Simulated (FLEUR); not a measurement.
A self-consistent single point of CdSe (P6_3mc, 4 atoms in the cell) with FLEUR.

Method: LDA (Perdew-Zunger), all-electron FLAPW (FLEUR), scalar-relativistic valence in FLEUR.

```
CdSe
1.0
    4.32827     0.00000     0.00000
   -2.16414     3.74839     0.00000
    0.00000     0.00000     7.06077
Cd Se
2 2
Direct
  0.66667   0.33333   0.49995
  0.33333   0.66667   0.99995
  0.66667   0.33333   0.87591
  0.33333   0.66667   0.37591
```

Reference input (self-consistent single point, DFT, PBE, all-electron FLAPW (FLEUR), scalar-relativistic valence): Kmax = 4.3 1/bohr; GmaxXC = 17.2 1/bohr; xcFunctional = pbe; jspins = 1; l_soc = F; mode = hist; fermiSmearingEnergy = 0.00036749 Htr; mesh (inpgen div1-3) = 5 5 3; inpgen gamma flag = false; Gmax = 17.2 1/bohr; numbands = 0; maxIterBroyd = 99. This run's input differs from it in these lines:

```diff
@@ -16,2 +16,3 @@
 &comp jspins=1 /
+&exco xctyp='pz' /
 &kpt div1=5 div2=5 div3=3 /
@@ -28,3 +29,3 @@
       <coreElectrons ctail="T" frcor="F" kcrel="0" coretail_lmax="0"/>
-      <xcFunctional name="pbe" relativisticCorrections="F"/>
+      <xcFunctional name="pz" relativisticCorrections="F"/>
       <magnetism jspins="1"/>
```

Output, abridged:

```
 Iteration:     1   Distance:       5.84850787 me/bohr^3
 Iteration:     2   Distance:       5.28339703 me/bohr^3
 Iteration:     3   Distance:       3.06463300 me/bohr^3
 Iteration:     4   Distance:       1.04516238 me/bohr^3
 Iteration:     5   Distance:       0.84295777 me/bohr^3
   [... 7 lines left out ...]
 Iteration:    13   Distance:       0.00008005 me/bohr^3
 Iteration:    14   Distance:       0.00002437 me/bohr^3
 Iteration:    15   Distance:       0.00001815 me/bohr^3
 Iteration:    16   Distance:       0.00000210 me/bohr^3
 Reset of history
 Run finished successfully
 Stop message:
   Structural relaxation: new displacements generated

[file out, last iteration]
             iter=     17
[...]
          total density-effective poten   -2.6216722979E+04
          total charge density-energy d   -4.6901315546E+02
 Updated energy parameters for spin:           1
[...]
 fermi energy and band-weighting factors:

[...]
FERMIE:
          first approx. to ef    (T=0)  :   0.134186 htr   (energy of the highest occ. eigenvalue)
          number of occ. states  (T=0)  :        340
          first approx. to seigv (T=0)  : -61.118790 htr
          sum of weights of occ. states :  34.000000
          sum of semicore charge        :   0.000000 e
FERHIS:  Fermi-Energy by histogram:
          bandgap                     :   0.013070 htr
   [... lines left out ...]
          charge neutrality (T=0)     :   0.000000    (zero if the highest occ. eigenvalue is "entirely" occupied)
 Direct bandgap for spin            1 :    1.3069921463901374E-002  Htr
 ---->    free energy=                    -16036.2553867511 htr
   [... lines left out ...]
      extrapolation for T->0
 ---->    total electron energy=          -16036.2553867511 htr
 ***** TOTAL FORCES ON ATOMS *****
 TOTAL FORCE FOR ATOM TYPE=  1  X= -4.090   Y=  2.361   Z=  6.671
                       FX_TOT= 0.000000 FY_TOT= 0.000000 FZ_TOT= 0.000121
 TOTAL FORCE FOR ATOM TYPE=  2  X= -4.090   Y=  2.361   Z= -1.656
                       FX_TOT= 0.000000 FY_TOT= 0.000000 FZ_TOT=-0.000121
```

The run converged in 16 iterations. FLEUR gives forces in its relaxation mode, with a further iteration, so its stop message speaks of a relaxation. Against the reference run the largest force goes from 0.011 to 0.006 eV/Å and the gap on the mesh goes from 0.640 to 0.356 eV.

The starting cell comes from a database of computed structures (which also holds hypothetical and non-ambient phases and stackings), without a prior relaxation at this level. Its lattice was rescaled by a random factor within 2.5 % of one. Values depend on the basis (sphere radii, cutoffs, local orbitals), which need not be converged.

Cost on one core of a shared machine: roughly 3 min.
